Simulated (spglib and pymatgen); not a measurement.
```cif
data_Mn2O8Pr2Sr2
_chemical_formula_sum 'Sr2 Pr2 Mn2 O8'
_space_group_name_H-M_alt 'I4mm'
_space_group_IT_number 107
_space_group_name_Hall 'I 4 -2'
_cell_length_a 3.86682
_cell_length_b 3.86682
_cell_length_c 12.85352
_cell_angle_alpha 90.000
_cell_angle_beta 90.000
_cell_angle_gamma 90.000
loop_
_atom_site_label
_atom_site_type_symbol
_atom_site_symmetry_multiplicity
_atom_site_Wyckoff_symbol
_atom_site_fract_x
_atom_site_fract_y
_atom_site_fract_z
_atom_site_occupancy
Sr1 Sr 2 a 0.00000 0.00000 0.64487 1
Pr1 Pr 2 a 0.00000 0.00000 0.35837 1
Mn1 Mn 2 a 0.00000 0.00000 0.00336 1
O1 O 2 a 0.00000 0.00000 0.83252 1
O2 O 2 a 0.00000 0.00000 0.17586 1
O3 O 4 b 0.00000 0.50000 0.49251 1
```

Q: What layers does a cut along (110) meet, and what is the surface unit cell?

A: Surface mesh 5.469 Å × 6.984 Å, angle 113.0°, area 35.14 Å². The stacking repeats (up to a lateral shift) every 2.734 Å. Layers (atoms within 0.1 Å grouped), per mesh:

| layer | height (Å) | atoms | gap to next (Å) |
|---|---|---|---|
| 1 | 0.00 | O2 | 1.37 |
| 2 | 1.37 | Mn O2 Pr Sr | 1.37 |

Coordinates from mp-1217972 of the Materials Project (computed, not measured). By spglib and pymatgen, symprec 0.01 Å.
